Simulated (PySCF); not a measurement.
Gas-phase reaction: 3 N2 + 5 SiH4 = 3 SiH2(NH2)2 + 2 SiH

Energies from PySCF, thermal terms from the rigid-rotor harmonic-oscillator model, ideal gas at 1 bar. † marks an energy on the PBE0/def2-TZVP geometry and frequencies. CCSD(T) freezes the core. Open shells (unrestricted): SiH (multiplicity 2, electronic degeneracy 4); the rest are closed-shell singlets. Spin-orbit splitting is ignored; it lowers the true energy and changes the entropy of SiH. B3LYP is the form with VWN-RPA correlation. No R ln 2 is added for the mirror-image form of SiH2(NH2)2. SiH2(NH2)2: computed as isolated molecules; such fragments, hydroxides, amides, oligomers or adducts are transient or little studied in the gas. CCSD(T) isn't extrapolated to the basis-set limit; its ΔH°(298 K) is 361.8 kJ in def2-SVP and 185.3 kJ in def2-TZVPP. The harmonic model lacks anharmonicity and excited electronic states, which grow with temperature; levels with a mode under 35 cm⁻¹ are left out. Internal rotation in SiH2(NH2)2 is treated as a harmonic vibration of one conformer, which makes the entropy rough. Warning, large T1 diagnostic: SiH (CCSD(T)/def2-TZVPP†).

ΔH° and ΔS° at 298 K: B3LYP/def2-TZVP† 177 kJ, -332 J/K; BLYP/def2-TZVP† 237 kJ, -332 J/K; CCSD(T)/def2-SVP† 362 kJ, -332 J/K; CCSD(T)/def2-TZVPP† 185 kJ, -332 J/K.

### Question
With the heat capacities included, give log10 K (1 bar) at 500, 1200, 1600, 1800, 2500 K from B3LYP/def2-TZVP†, BLYP/def2-TZVP†, CCSD(T)/def2-SVP†, CCSD(T)/def2-TZVPP†.

### Answer
| T (K) | B3LYP/def2-TZVP† | BLYP/def2-TZVP† | CCSD(T)/def2-SVP† | CCSD(T)/def2-TZVPP† |
|---|---|---|---|---|
| 500 | -35.6 | -42.0 | -55.0 | -36.5 |
| 1200 | -24.0 | -26.7 | -32.1 | -24.4 |
| 1600 | -21.8 | -23.8 | -27.9 | -22.1 |
| 1800 | -21.1 | -22.8 | -26.4 | -21.3 |
| 2500 | -19.3 | -20.6 | -23.2 | -19.5 |
